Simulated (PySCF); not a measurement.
Gas-phase reaction: 3 H₃SiOH + 2 O₃ = 3 SiO(OH)₂ + 6 H

Computed with PySCF and rigid-rotor harmonic-oscillator thermochemistry at 1 bar. † marks an energy on the PBE0/def2-TZVP geometry and frequencies; other levels use their own. 6-31G* has spherical d functions here. Open shells (unrestricted): H (multiplicity 2); the rest are closed-shell singlets. B3LYP is the form with VWN-RPA correlation. H₃SiOH, SiO(OH)₂: computed as isolated molecules; such fragments, hydroxides, amides, oligomers or adducts are transient or little studied in the gas. Strong static correlation: O₃.

| level | ΔH°(298 K), kJ |
|---|---|
| B3LYP/6-31G* | (withheld) |
| BLYP/def2-TZVP† | -405 |
| HF/def2-TZVP† | -1111 |
| PBE/def2-SVP | (withheld) |
| PBE0/def2-TZVP | (withheld) |
| r2SCAN/def2-TZVP† | -523 |
| LDA/def2-TZVP† | -370 |

Problem. Fill in the missing entries.

Solution. 
- B3LYP/6-31G*, ΔH°(298 K), kJ: -334
- PBE/def2-SVP, ΔH°(298 K), kJ: -273
- PBE0/def2-TZVP, ΔH°(298 K), kJ: -547
